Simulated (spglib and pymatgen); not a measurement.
```cif
data_H4Ca20Ge12
_chemical_formula_sum 'Ca20 Ge12 H4'
_space_group_name_H-M_alt 'I4/mcm'
_space_group_IT_number 140
_space_group_name_Hall '-I 4 2c'
_cell_length_a 7.70473
_cell_length_b 7.70473
_cell_length_c 14.55058
_cell_angle_alpha 90.000
_cell_angle_beta 90.000
_cell_angle_gamma 90.000
loop_
_atom_site_label
_atom_site_type_symbol
_atom_site_symmetry_multiplicity
_atom_site_Wyckoff_symbol
_atom_site_fract_x
_atom_site_fract_y
_atom_site_fract_z
_atom_site_occupancy
Ca1 Ca 4 c 0.00000 0.00000 0.00000 1
Ca2 Ca 16 l 0.16683 0.33317 0.14970 1
Ge1 Ge 4 a 0.00000 0.00000 0.25000 1
Ge2 Ge 8 h 0.38375 0.11625 0.00000 1
H1 H 4 b 0.00000 0.50000 0.25000 1
```

Question: Describe the stacking of atomic layers parallel to (100) and the surface mesh of an ideal cut.

Answer: Surface mesh 7.705 Å × 14.551 Å, angle 90.0°, area 112.11 Å². The stacking repeats (up to a lateral shift) every 3.852 Å. Layers (atoms within 0.1 Å grouped), per mesh:

```
layer  height (Å)       atoms  gap to next (Å)
-----  ----------  ----------  ---------------
1            0.00         Ca4             0.39
2            0.39         Ge2             0.90
3            1.29  Ca2 Ge2 H2             0.90
4            2.18         Ge2             0.39
5            2.57         Ca4             1.28
```

Coordinates from mp-643912 of the Materials Project (computed, not measured). By spglib and pymatgen, symprec 0.01 Å.
